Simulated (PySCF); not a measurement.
Gas-phase reaction: 4 CH4 + 3 C4H8 (isobutene) ⇌ 4 C4H10 (isobutane)

Method: PySCF energies (xtb for GFN2) plus ideal-gas RRHO corrections (1 bar). The comparison is the NASA 1993 polynomial table, which mixes measured and estimated data. † marks an energy on the PBE0/def2-TZVP geometry and frequencies; other levels use their own. CCSD(T) freezes the core. All species are closed-shell singlets. B3LYP is the form with VWN-RPA correlation. CCSD(T) isn't extrapolated to the basis-set limit.

Levels: a) B3LYP/def2-TZVP†; b) r2SCAN/def2-TZVP†; c) CCSD(T)/def2-SVP†; d) GFN2-xTB.

**Question.** Order the levels by the distance of their ΔH°(298 K) from the table for this reaction, closest first.

**Answer.** b (+3 kJ), c (-31 kJ), a (+71 kJ), d (-104 kJ)

The table gives -190 kJ. The order holds for this reaction alone, and for the 1993 entries, some of which have been revised since.
